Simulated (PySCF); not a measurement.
Gas-phase reaction: GaH + 2 HCl ⇌ GaHCl2 + 2 H

Energies from PySCF, thermal terms from the rigid-rotor harmonic-oscillator model, ideal gas at 1 bar. † marks an energy on the PBE0/def2-TZVP geometry and frequencies; other levels use their own. CCSD(T) freezes the core. 6-31G* has spherical d functions here. Open shells (unrestricted): H (multiplicity 2); the rest are closed-shell singlets. B3LYP is the form with VWN-RPA correlation. Ga: all electrons, no relativistic terms. GaH, GaHCl2: computed as isolated molecules; such fragments, hydroxides, amides, oligomers or adducts are transient or little studied in the gas. CCSD(T) isn't extrapolated to the basis-set limit; its ΔH°(298 K) is 114.4 kJ in def2-SVP and 132.9 kJ in def2-TZVPP. The harmonic model lacks anharmonicity and excited electronic states, which grow with temperature; levels with a mode under 35 cm⁻¹ are left out.

ΔH° and ΔS° at 298 K: B3LYP/6-31G* 150 kJ, -43 J/K; CCSD(T)/def2-TZVPP† 133 kJ, -44 J/K; PBE/def2-TZVP† 127 kJ, -44 J/K.

**Question.** With the heat capacities included, give log10 K (1 bar) at 500, 1400, 1600, 2000, 2500 K from B3LYP/6-31G*, CCSD(T)/def2-TZVPP†, PBE/def2-TZVP†.

**Answer.** 
```csv
T (K),B3LYP/6-31G*,CCSD(T)/def2-TZVPP†,PBE/def2-TZVP†
500,-17.8,-16.0,-15.5
1400,-6.9,-6.4,-6.2
1600,-6.1,-5.6,-5.5
2000,-4.9,-4.6,-4.4
2500,-4.0,-3.7,-3.6
```
